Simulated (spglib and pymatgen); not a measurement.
Space group P6₃/m (No. 176); a = b = 9.453 Å, c = 4.252 Å, α = β = 90.00°, γ = 120.00°

| atom | site | symmetry | x | y | z |
|---|---|---|---|---|---|
| Tl | 2d | -6.. | 0.6667 | 0.3333 | 0.2500 |
| Fe | 6h | m.. | 0.1620 | 0.1414 | 0.2500 |
| Te | 6h | m.. | 0.0444 | 0.3464 | 0.2500 |

Task: List the strongest reflections for Ag Kα radiation (λ = 0.560885 Å).

Result: Simulated powder pattern, Ag Kα, λ = 0.560885 Å (kinematic, ideal powder, no thermal factors, no anomalous dispersion; the 30 strongest lines at most, above 1 %, up to 2θ = 30°):

```tsv
2θ (°)	d (Å)	I/Imax (%)	hkl
3.93	8.186	12	(1 0 -1 0)
7.86	4.093	18	(2 0 -2 0)
8.52	3.773	35	(1 0 -1 1)
10.18	3.161	98	(1 1 -2 1)
10.40	3.094	43	(2 1 -3 0)+(1 2 -3 0)
10.91	2.949	81	(2 0 -2 1)
11.80	2.729	100	(3 0 -3 0)
12.87	2.502	75	(2 1 -3 1)+(1 2 -3 1)
14.19	2.271	26	(3 1 -4 0)+(1 3 -4 0)
15.16	2.126	48	(0002)
15.61	2.066	71	(2 2 -4 1)
16.10	2.003	23	(1 3 -4 1)+(3 1 -4 1)
17.18	1.878	19	(2 3 -5 0)+(3 2 -5 0)
18.42	1.752	19	(2 1 -3 2)+(1 2 -3 2)
18.79	1.718	73	(3 2 -5 1)+(2 3 -5 1)
19.25	1.677	55	(3 0 -3 2)
20.51	1.575	14	(3 3 -6 0)
20.82	1.552	18	(3 1 -4 2)+(1 3 -4 2)
21.15	1.528	29	(5 0 -5 1)
22.99	1.408	16	(2 3 -5 2)+(3 2 -5 2)
23.29	1.390	16	(5 1 -6 1)+(1 5 -6 1)
23.72	1.364	16	(6 0 -6 0)
23.84	1.358	9.6	(1 1 -2 3)
25.14	1.289	12	(2 1 -3 3)+(1 2 -3 3)
25.60	1.266	14	(3 3 -6 2)
26.68	1.215	14	(2 2 -4 3)
28.27	1.148	18	(6 0 -6 2)
28.71	1.131	20	(3 2 -5 3)+(2 3 -5 3)
28.80	1.128	36	(5 3 -8 1)+(3 5 -8 1)
29.63	1.097	12	(2 6 -8 1)+(6 2 -8 1)
```

Structure: Materials Project mp-3708, relaxed with DFT. Worked out with spglib and pymatgen to 0.01 Å.
